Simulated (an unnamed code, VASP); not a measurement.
# AlSe: VASP beside the unnamed code

One calculation is typed for both programs; each brings its own data sets. How far apart do they land? The structure shown is the start of the unnamed-code relaxation below; VASP solves that cell, so the two are compared at the walk's first step.

Method: plane waves, with VASP 6.6.1 beside it; LDA, in the unnamed code.

### 1. Starting point

The cell holds 4 atoms: 2 Se and 2 Al. Cell: a = 6.457 Å, b = 3.728 Å, c = 33.316 Å, α = 90.0°, β = 90.0°, γ = 30.0°. Vacuum lies along c. The height across the vacuum is the one that the program set for its solve, not the one typed.

### 2. The unnamed code: relaxation, LDA

The unnamed code runs on its default PAW (the set named soft_2) files.

The two programs are compared at the cell with which this relaxation starts, whose forces are those of its first step.

Contents of input.yaml:

```yaml
crystal:
  lattice:
    - [6.45722998, 0.0, 0.0]
    - [3.22861499, 1.86404174, 0.0]
    - [0.0, 0.0, 20.7757]
  atoms:
    - { symbol: Se, position: [0.0, 0.0, 0.38549268] }
    - { symbol: Se, position: [0.0, 0.0, 0.61450732] }
    - { symbol: Al, position: [0.66666667, 0.0, 0.44427311] }
    - { symbol: Al, position: [0.66666667, 0.0, 0.55572689] }
  periodic: [true, true, false]
kpoints:
  mp_grid: { grid: [12, 12, 1] }
scf:
  occupations: { method: fermi_dirac, width: 0.05 }
hamiltonian:
  xc: lda
output:
  forces: true
  stress: true
relax:
  f_tol: 0.02
  max_steps: 50
  cell: {}
```

Started as:

```bash
$ dft run input.yaml --threads 2 --pin off --max-ram 5120MiB --backend cpu --events-out ev --progress --plain --runs-dir out
```

Numbers of over 12 decimals in the logs are rounded to 6 here.

Output:

```text
Warning: crystal.periodic: the lattice vector that does not repeat stood 0.000° off the slab's normal, 20.776 Å along it as the deck builds it. The run solves the slab on a vector along the normal, 33.316 Å long, with every atom where it was (on the deck's vector they left 16.02 Å outside them, and the widest stretch free of ions among them is 2.32 Å). A fractional position that the run reports is one of the run's ce [...]
[...]
SCF iter   1: F=—  HF=-11794.884313 eV  |F-HF|=—  |Δ(HF+E_count)|=         —  Δρ=1.77e-3  dr2=1.14e-2  ethr=3.07e-5  ⟨swp⟩=2.4  Hψ=3261  notcnv=0
preconditioner: auto → Resta (q_TF=auto, 1.842 Å⁻¹)  ε∞=1.8  [insulator: Δε(μ)=1.870 eV  Ē_g=9.015 eV  σ=0.050 eV  W_gap=1.00  n_scr=18 (ndim 8)  ℏωp=7.9 eV  f_vac=0.740  D(μ)=0.00/eV (n_scr^D=0)  ε∞_Penn≈1.8  vacuum switching on, ρ_ref=5.9e-3 e/Å³]
SCF iter   2: F=—  HF=-11794.882287 eV  |F-HF|=—  |Δ(HF+E_count)|=   2.03e-3  Δρ=8.70e-4  dr2=2.72e-3  ethr=3.00e-5  ⟨swp⟩=2.2  Hψ=570  notcnv=0
SCF iter   3: F=—  HF=-11794.882160 eV  |F-HF|=—  |Δ(HF+E_count)|=   1.27e-4  Δρ=2.44e-4  dr2=9.12e-4  ethr=7.16e-6  ⟨swp⟩=2.4  Hψ=629  notcnv=0
SCF iter   4: F=—  HF=-11794.881997 eV  |F-HF|=—  |Δ(HF+E_count)|=   1.63e-4  Δρ=6.86e-5  dr2=4.89e-5  ethr=2.40e-6  ⟨swp⟩=2.5  Hψ=618  notcnv=0
SCF iter   5: F=—  HF=-11794.881986 eV  |F-HF|=—  |Δ(HF+E_count)|=   1.10e-5  Δρ=2.32e-5  dr2=1.97e-6  ethr=1.29e-7  ⟨swp⟩=2.9  Hψ=785  notcnv=0
SCF iter   6: F=-11794.881986 eV  HF=-11794.881986 eV  |F-HF|=1.06e-7  |Δ(HF+E_count)|=   7.63e-8  Δρ=3.41e-6  dr2=5.94e-8  ethr=1.05e-9  ⟨swp⟩=6.6  Hψ=1967  notcnv=0
SCF 2 converged in 6 iterations: F = -11794.881986 eV  dr2 = 5.94e-8
relax step   2: F+E_penalty+E_count = -11794.88198575 eV  Δ(F+E_penalty+E_count) = -2.455e-1 eV  max|allowed force component| = 3.676e-1 eV/Å  Δτ_max = 0.0836 Å  P = -0.547 N/m  Ω = 400.814 Å³  energy of the carried Pulay correction = +9.397e-6 eV  fix = [c, alpha, beta]  reactions: c -0.000 N/m  (6 SCF iters, dr2 threshold 4.00e-7 eV, accepted)
[...]
relax step   3: F+E_penalty+E_count = -11794.90630925 eV  Δ(F+E_penalty+E_count) = -2.432e-2 eV  max|allowed force component| = 1.456e-1 eV/Å  Δτ_max = 0.0569 Å  P = -0.276 N/m  Ω = 395.142 Å³  energy of the carried Pulay correction = +2.861e-4 eV  fix = [c, alpha, beta]  reactions: c -0.000 N/m  (6 SCF iters, dr2 threshold 4.00e-7 eV, accepted)
[...]
relax step   4: F+E_penalty+E_count = -11794.90813289 eV  Δ(F+E_penalty+E_count) = -1.824e-3 eV  max|allowed force component| = 1.308e-2 eV/Å  Δτ_max = 0.0108 Å  P = +0.005 N/m  Ω = 393.189 Å³  energy of the carried Pulay correction = +3.822e-4 eV  fix = [c, alpha, beta]  reactions: c +0.000 N/m  (5 SCF iters, dr2 threshold 4.00e-7 eV, accepted)
[...]
relax step   5: F+E_penalty+E_count = -11794.90777968 eV  Δ(F+E_penalty+E_count) = +3.532e-4 eV  max|allowed force component| = 1.304e-2 eV/Å  Δτ_max = 0.0000 Å  P = +0.001 N/m  Ω = 393.189 Å³  fix = [c, alpha, beta]  reactions: c +0.000 N/m  stress off target by 6.47e-4 N/m on what of the cell is left free  SCF on the basis re-selected at this cell (its energy is not comparable with the rows above)  (6 SCF iters)
basis re-selected at this cell: Δ(F+E_penalty+E_count) = +3.532e-4 eV, ΔP = -0.004 N/m vs the last step (what re-selecting the basis moved, of the pressure what is left beyond the Pulay correction that the steps carried, after the strain that the cell walked since its last selection, with what the two solves' SCF thresholds leave and, on support functions, any second-order correction that the steps lacked; it is no m [...]
SCF converged after 6 iterations
Free energy (F): -11794.907780 eV
Harris-Foulkes:  -11794.907780 eV  (|F-HF|=4.73e-11)
Internal energy: -11794.907780 eV  (E = F + TS)
E sigma→0 (E₀):  -11794.907780 eV
Fermi energy:    -5.038430 eV
--- Per-component energies (eV) ---
  E_band       = -1256.023203
  E_kinetic    = 285.204207
  E_local      = -68249.817999  (includes V_loc(G=0)·N_el)
  E_nonlocal   = -1157.003467
  E_hartree    = 33850.358920
  E_xc         = -285.884280
  E_vxc        = -255.609944  (∫ρ·V_xc dr)
  E_paw        = -4539.735674  (= ΣΔE_a)
  E_vpaw       = 420.487651  (= ΣTr[D̂ρ^β])
  E_aug_tail   = -0.001208  (compensation charges beyond the density's cutoff)
  E_ewald      = 28297.425564
  E_core_change = 4.546158  (= ΣΔE_core)
  E_smearing   = -0.000000  (= −TS)
  E_closure    = -0.000000  (closes the sum)
  Σ components = -11794.907780   (vs F -11794.907780, Δ=0.00e0)
--- Forces (eV/Å), atoms counted from 1 ---
  atom   1  Se     0.00000000    -0.00000000    -0.00010041
  atom   2  Se     0.00000000     0.00000000     0.00010041
  atom   3  Al    -0.00000000     0.00000000    -0.01304064
  atom   4  Al    -0.00000000     0.00000000     0.01304064
  max |Σ_I F_I| component: 3.12e-17 eV/Å
--- 2D stress c σ (N/m, compression-positive) ---
        0.000647       0.000000      -0.000000
        0.000000       0.000647      -0.000000
       -0.000000      -0.000000       0.000000
  P = ½ c Tr σ = 0.0006 N/m
--- Relaxed structure (4 steps of the walk, 4 accepted, 1 SCFs on fresh bases) ---
  F+E_penalty+E_count = -11794.90777968 eV   max|allowed force component| = 1.304e-2 eV/Å   (the final SCF, on the basis selected at the relaxed cell)
  cell:  # Å, volume = 393.1886 Å³
    - [6.393963, -3.177767373414306e-16, 0]
    - [3.196981, 1.845778, 0]
    - [0, 0, 33.315879]
  atoms:
    - { symbol: Se, position: [-3.6828316625901115e-17, 0, 0.238516] }
    - { symbol: Se, position: [-3.7186551820306096e-17, 0, 0.385081] }
    - { symbol: Al, position: [0.666667, 0, 0.273454] }
    - { symbol: Al, position: [0.666667, 0, 0.350143] }
```

It took 31 s on 2 threads of Arm Neoverse V2, shared host; peak memory 0.55 GiB.

### 3. VASP: single point, LDA, start cell

The same cell, functional (in two slightly different forms), mesh and smearing now go to VASP, with its own data sets.

Lines of VASP's logs that name or quote its potential files are left out.

Contents of INCAR:

```
SYSTEM = AlSe
PREC = Accurate
ENCUT = 400
EDIFF = 1E-06
NELM = 120
ISMEAR = -1
SIGMA = 0.05
LREAL = .FALSE.
ALGO = Normal
GGA = PW92
NBANDS = 15
LORBIT = 11
LWAVE = .FALSE.
LCHARG = .FALSE.
ISIF = 2
LDIPOL = .TRUE.
IDIPOL = 3
DIPOL = 0.5 0.5 0.312
LVHAR = .TRUE.
LASPH = .TRUE.
GGA_COMPAT = .FALSE.
EFERMI = MIDGAP
NELMDL = -8
```

Contents of POSCAR:

```
AlSe
1.0
    6.4572300000      0.0000000000      0.0000000000
    3.2286150000      1.8640420000      0.0000000000
    0.0000000000      0.0000000000     33.3158790000
Se Al
2 2
Direct
    1.0000000000      0.0000000000      0.2403922766
    1.0000000000      0.0000000000      0.3832052578
    0.6666666667      0.0000000000      0.2770476204
    0.6666666667      0.0000000000      0.3465499140
```

Contents of KPOINTS:

```
Automatic mesh
0
Gamma
12 12 1
0 0 0
```

Potentials, in the order of the species: Se and Al (LDA family, release 64).

Started as:

```bash
$ mpirun -np 1 vasp_std
```

Output:

```text
[banner, memory and clock lines left out]
running    1 mpi-ranks, on    1 nodes
 distrk:  each k-point on    1 cores,    1 groups
 distr:  one band on    1 cores,    1 groups

 POSCAR found type information on POSCAR SeAl
 POSCAR found :  2 types and       4 ions
|                                                                             |
|               ----> ADVICE to this user running VASP <----                  |
|                                                                             |
|     You enforced a specific xc type in the INCAR file but a different       |
|     [... a line on the potential file left out ...]
|     I HOPE YOU KNOW WHAT YOU ARE DOING!                                     |
|                                                                             |

 LDA part: xc-table for (Slater(with rela. corr.)+PW92), standard interpolation
 POSCAR, INCAR and KPOINTS ok, starting setup
 FFT: planning ... GRIDC
 FFT: planning ... GRID_SOFT
 FFT: planning ... GRID
 WAVECAR not read
 entering main loop
       N       E                     dE             d eps       ncg     rms          rms(c)
DAV:   1     0.110477238481E+03    0.11048E+03   -0.45015E+03   570   0.648E+02
DAV:   2    -0.397160672494E+01   -0.11445E+03   -0.10801E+03   903   0.132E+02
DAV:   3    -0.189971633483E+02   -0.15026E+02   -0.14864E+02   717   0.574E+01
DAV:   4    -0.194883533070E+02   -0.49119E+00   -0.49009E+00   781   0.130E+01
DAV:   5    -0.194991275191E+02   -0.10774E-01   -0.10773E-01   767   0.187E+00
DAV:   6    -0.194995635429E+02   -0.43602E-03   -0.43602E-03   911   0.388E-01
DAV:   7    -0.194995717879E+02   -0.82450E-05   -0.82449E-05   835   0.419E-02
DAV:   8    -0.194995719935E+02   -0.20553E-06   -0.20554E-06   735   0.630E-03    0.571E+00
DAV:   9    -0.191641886214E+02    0.33538E+00   -0.34532E-01   738   0.263E+00    0.334E+00
DAV:  10    -0.190476005905E+02    0.11659E+00   -0.34477E-01   773   0.265E+00    0.492E-01
DAV:  11    -0.190462546646E+02    0.13459E-02   -0.19926E-02   717   0.801E-01    0.246E-01
DAV:  12    -0.190460815837E+02    0.17308E-03   -0.94513E-04   825   0.190E-01    0.102E-01
DAV:  13    -0.190462408489E+02   -0.15927E-03   -0.46056E-04   710   0.104E-01    0.663E-02
DAV:  14    -0.190464677759E+02   -0.22693E-03   -0.30809E-04   696   0.792E-02    0.302E-02
DAV:  15    -0.190467828525E+02   -0.31508E-03   -0.65850E-05   710   0.318E-02    0.156E-02
DAV:  16    -0.190471118053E+02   -0.32895E-03   -0.72162E-05   689   0.300E-02    0.819E-03
DAV:  17    -0.190472866076E+02   -0.17480E-03   -0.13026E-05   766   0.114E-02    0.490E-03
DAV:  18    -0.190473373195E+02   -0.50712E-04   -0.10905E-06   704   0.351E-03    0.178E-03
DAV:  19    -0.190473980021E+02   -0.60683E-04   -0.31340E-06   681   0.468E-03    0.153E-03
DAV:  20    -0.190474044061E+02   -0.64040E-05   -0.93582E-08   649   0.111E-03    0.952E-04
DAV:  21    -0.190474111961E+02   -0.67900E-05   -0.18646E-07   516   0.113E-03    0.166E-04
DAV:  22    -0.190474125677E+02   -0.13716E-05   -0.26183E-08   614   0.499E-04    0.172E-04
DAV:  23    -0.190474144028E+02   -0.18351E-05   -0.62515E-08   481   0.544E-04    0.818E-05
DAV:  24    -0.190474147526E+02   -0.34974E-06   -0.59273E-09   600   0.225E-04
   1 F= -.19047415E+02 E0= -.19047415E+02  d E =-.301696E-08
```

OUTCAR, selected parts (step 3):

```text
ion  position               nearest neighbor table
   1  0.000  0.000  0.240-   3 2.47   3 2.47   3 2.47
   2  0.000  0.000  0.383-   4 2.47   4 2.47   4 2.47
   3  0.667  0.000  0.277-   4 2.32   1 2.47   1 2.47   1 2.47
   4  0.667  0.000  0.347-   3 2.32   2 2.47   2 2.47   2 2.47

  LATTYP: Found a hexagonal cell.
 ALAT       =     3.7280836090
 C/A-ratio  =     8.9364624010

 Subroutine GETGRP returns: Found 12 space group operations
 (whereof  6 operations were pure point group operations)

The static configuration has the point symmetry C_3v.
 The point group associated with its full space group is D_3h.

 Found     19 irreducible k-points:

   k-points           NKPTS =     19   k-points in BZ     NKDIM =     19   number of bands    NBANDS=     15

   dimension x,y,z NGX =    42 NGY =   24 NGZ =  224
   dimension x,y,z NGXF=    84 NGYF=   48 NGZF=  448

   ENCUT  =  400.0 eV  29.40 Ry    5.42 a.u.  10.53  6.08 54.33*2*pi/ulx,y,z

   NELECT =      18.0000    total number of electrons

 k-points in reciprocal lattice and weights: Automatic mesh
   0.00000000  0.00000000  0.00000000       0.007
   0.08333333  0.00000000  0.00000000       0.042
   0.16666667  0.00000000  0.00000000       0.042
   0.25000000  0.00000000  0.00000000       0.042
   0.33333333  0.00000000  0.00000000       0.042
   0.41666667  0.00000000  0.00000000       0.042
   0.50000000  0.00000000  0.00000000       0.021
   0.00000000  0.08333333  0.00000000       0.042
   0.33333333  0.08333333  0.00000000       0.083
[...]
-0.16666667  0.25000000  0.00000000       0.083
   0.00000000  0.33333333  0.00000000       0.014

 dipolmoment           0.000000      0.000000      0.000004 electrons x Angstroem

 average (electrostatic) potential at core
       1 -67.3804       2 -67.3804       3 -81.7043       4 -81.7043

 E-fermi :  -3.1015

 k-point     1 :       0.0000    0.0000    0.0000
  band No.  band energies     occupation
    ...
      5      -4.4783      2.00000
      6      -4.4783      2.00000
      7      -4.3744      2.00000
      8      -4.3744      2.00000
      9      -4.2193      2.00000
     10      -0.8993      0.00000
     11      -0.2399      0.00000
     12       0.9007      0.00000
     13       0.9007      0.00000
     14       1.6632      0.00000
    ...

 k-point     2 :       0.0833    0.0000    0.0000
  band No.  band energies     occupation
    ...
      5      -5.0330      2.00000
      6      -4.8817      2.00000
      7      -4.5865      2.00000
      8      -4.4719      2.00000
      9      -4.1101      2.00000
     10      -0.4397      0.00000
     11       0.1167      0.00000
     12       0.5751      0.00000
     13       0.9991      0.00000
     14       1.7217      0.00000
    ...

 k-point     3 :       0.1667    0.0000    0.0000
  band No.  band energies     occupation
    ...
      5      -6.0019      2.00000
      6      -5.7837      2.00000
      7      -4.8528      2.00000
      8      -4.7156      2.00000
      9      -4.0675      2.00000
     10      -0.5061      0.00000
     11       0.1626      0.00000
     12       1.1496      0.00000
     13       1.2057      0.00000
     14       1.6716      0.00000
    ...

  Total       -1.4476848     -1.4476852      3.5734513      0.0000000     -0.0000000      0.0000000
  in kB       -5.7840411     -5.7840427     14.2772719      0.0000000     -0.0000000      0.0000000
  external PRESSURE =       0.9030627 kB  Pullay stress =       0.0000000 kB

  energy-cutoff  :      400.00
  volume of cell :      401.01
      direct lattice vectors                 reciprocal lattice vectors
     6.457230000  0.000000000  0.000000000     0.154865167 -0.268234299  0.000000000
     3.228615000  1.864042000  0.000000000     0.000000000  0.536468599  0.000000000
     0.000000000  0.000000000 33.315879000     0.000000000  0.000000000  0.030015717

 POSITION                                       TOTAL-FORCE (eV/Angst)
 -----------------------------------------------------------------------------------
      0.00000      0.00000      8.00888         0.000000     -0.000000      0.544721
      0.00000      0.00000     12.76682         0.000000      0.000000     -0.544721
      4.30482      0.00000      9.23008        -0.000000     -0.000000     -2.670103
      4.30482      0.00000     11.54562        -0.000000      0.000000      2.670103
 -----------------------------------------------------------------------------------
    total drift:                                0.000001      0.000001     -0.000005

  FREE ENERGIE OF THE ION-ELECTRON SYSTEM (eV)
  ---------------------------------------------------
  free  energy   TOTEN  =       -19.0474147526 eV

  energy  without entropy=      -19.0474147496  energy(sigma->0) =      -19.04741475

 vacuum level on the upper side and lower side of the slab         2.186         2.186

 total charge
# of ion       s       p       d       tot
------------------------------------------
    1        1.465   2.403   0.028   3.896
    2        1.465   2.403   0.028   3.896
    3        0.437   0.381   0.000   0.818
    4        0.437   0.381   0.000   0.818
--------------------------------------------------
tot          3.804   5.567   0.056   9.427

[... 3 further parts left out ...]
```

### 4. Comparison

Known differences besides the potentials themselves: the unnamed code cuts the interaction across the vacuum, VASP repeats the sheet with a dipole correction (LDIPOL); the data sets hold 38 valence electrons in the unnamed code (on its default PAW (the set named soft_2) files) and 18 in VASP; VASP's log shows a relativistic correction to its local exchange, the unnamed code's none; the unnamed code takes its cutoff from its data sets, VASP runs at 400 eV. Total energies have different zeros and are not compared.

Forces (eV/Å; atoms numbered as in POSCAR):

```csv
atom,"unnamed code x, y, z","VASP x, y, z"
Se1,"0.000, 0.000, 0.561","0.000, 0.000, 0.545"
Se2,"0.000, 0.000, -0.561","0.000, 0.000, -0.545"
Al3,"0.000, 0.000, -2.667","0.000, 0.000, -2.670"
Al4,"0.000, 0.000, 2.667","0.000, 0.000, 2.670"
```

The forces differ by 6.9 meV/Å r.m.s., which is 0.6 % of the r.m.s. force of 1.113 eV/Å (both taken over all components). Where the cell holds vacuum, a pressure given here is an average over it and none of the material.

### 5. Results

| Quantity | Value |
| --- | --- |
| r.m.s. force difference (single point, LDA, start cell) | 0.62 % of the r.m.s. force |

In words: The r.m.s. force difference is 0.62 % of the r.m.s. force (single point, LDA, start cell), within the 3 % picked in this series as the mark of a large difference. The data sets hold unlike numbers of valence electrons (38 in the unnamed code and 18 in VASP), so part of the differences may come from the potentials. Such differences can come from data sets, numerical settings and the points named under the comparisons, not from the functional's error against experiment.

[Lines on the potential files, build, host, timing and source positions are cut from VASP's logs without a mark.]

[Logs are printed without paths, hosts, clocks, repeated set-up lines and the standing remarks that a program may print on its own settings, such as how far it seeks lower states.]

[Hosts, paths, dates, database ids (printed as entryN), source tags and the programs' standing remarks are cut or masked in the printed files.]

[VASP runs that did not converge can be left out without a line of their own.]
